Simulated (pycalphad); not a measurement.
Effect of Cu content in Zn-Cu

CALPHAD calculation (pycalphad, COST 507 light-alloy database (1999)), 1 atm. The data set is of 1999 and partly superseded. Phase fractions are per mole of atoms. Kinetics are ignored, which matters at the lower temperatures.

```csv
alloy,liquidus (K),first solid,solidus (K),phases at 350 K
Zn-2.41Cu (at.%),720,HCP_A3,694,"HCP_ZN 0.85, HCP_A3 0.15"
Zn-7.22Cu (at.%),818,HCP_A3,694,"HCP_ZN 0.53, HCP_A3 0.47"
Zn-9.63Cu (at.%),849,HCP_A3,694,"HCP_A3 0.63, HCP_ZN 0.37"
```

HCP_A3 is hcp; HCP_ZN is hcp (Zn). In Cu-Zn the hcp model also describes the ε phase near CuZn₄.
